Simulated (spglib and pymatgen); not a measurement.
Space group Pm-3m (No. 221); a = b = c = 6.392 Å, α = β = γ = 90.00°

```csv
atom,site,symmetry,x,y,z
Tb,3c,4/mm.m,0.0000,0.5000,0.5000
Ga,1b,m-3m,0.5000,0.5000,0.5000
Ga,8g,.3m,0.2085,0.2085,0.2085
Ru,3d,4/mm.m,0.0000,0.0000,0.5000
```

Q: List all atoms of the conventional cell.

A: 15 atoms, in fractional coordinates:

| atom | x | y | z |
|---|---|---|---|
| Tb | 0.0000 | 0.5000 | 0.5000 |
| Tb | 0.5000 | 0.0000 | 0.5000 |
| Tb | 0.5000 | 0.5000 | 0.0000 |
| Ga | 0.5000 | 0.5000 | 0.5000 |
| Ga | 0.2085 | 0.2085 | 0.2085 |
| Ga | 0.2085 | 0.2085 | 0.7915 |
| Ga | 0.2085 | 0.7915 | 0.2085 |
| Ga | 0.2085 | 0.7915 | 0.7915 |
| Ga | 0.7915 | 0.2085 | 0.2085 |
| Ga | 0.7915 | 0.2085 | 0.7915 |
| Ga | 0.7915 | 0.7915 | 0.2085 |
| Ga | 0.7915 | 0.7915 | 0.7915 |
| Ru | 0.0000 | 0.0000 | 0.5000 |
| Ru | 0.0000 | 0.5000 | 0.0000 |
| Ru | 0.5000 | 0.0000 | 0.0000 |

The structure is the DFT-relaxed one (GGA, GGA+U or r2SCAN) of Materials Project entry mp-1104461. Worked out with spglib and pymatgen to 0.01 Å.
